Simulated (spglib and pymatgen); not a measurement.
This cell was written in a non-standard basis with a shifted origin.

```
Mg6Ni16Ge7
1.0
   -4.86982    -5.38960    -3.54882
  -11.31851    -1.48865    -0.62407
   -7.40601    11.79367     1.45999
Ge Mg Ni
7 6 16
Direct
  0.54859   0.28013   0.76868
  0.04859   0.28013   0.76868
  0.54859   0.28013   0.26868
  0.04859   0.78013   0.76868
  0.04859   0.28013   0.26868
  0.54859   0.78013   0.26868
  0.54859   0.78013   0.76868
  0.22443   0.39825   0.85660
  0.04859   0.98617   0.26868
  0.63651   0.98617   0.26868
  0.87275   0.16201   0.68076
  0.04859   0.57409   0.26868
  0.46067   0.57409   0.26868
  0.38749   0.27178   0.60758
  0.28589   0.16148   0.50598
  0.70969   0.28848   0.92978
  0.06529   0.27178   0.60758
  0.03189   0.28848   0.92978
  0.81129   0.39878   0.03138
  0.76049   0.68688   0.50598
  0.28589   0.92418   0.50598
  0.33669   0.87338   0.03138
  0.33669   0.63608   0.03138
  0.38749   0.61068   0.60758
  0.06529   0.93288   0.60758
  0.70969   0.94958   0.92978
  0.76049   0.92418   0.50598
  0.81129   0.63608   0.03138
  0.03189   0.62738   0.92978
```

Reduce this cell to its standard setting and name the space group.

Cubic, point group m-3m, Pearson symbol cF116; the primitive cell holds 29 atoms. Sites, in one of the equivalent choices of origin:

Space group Fm-3m (No. 225); a = b = c = 11.4330 Å, α = β = γ = 90.00°

| atom | site | symmetry | x | y | z |
|---|---|---|---|---|---|
| Mg | 24e | 4m.m | 0.0000 | 0.0000 | 0.2940 |
| Ni | 32f | .3m | 0.3306 | 0.3306 | 0.3306 |
| Ni | 32f | .3m | 0.1187 | 0.1187 | 0.1187 |
| Ge | 4a | m-3m | 0.0000 | 0.0000 | 0.0000 |
| Ge | 24d | m.mm | 0.0000 | 0.2500 | 0.2500 |

The structure is the DFT-relaxed one (GGA, GGA+U or r2SCAN) of Materials Project entry mp-21725. Analysis: spglib and pymatgen, 0.01 Å.
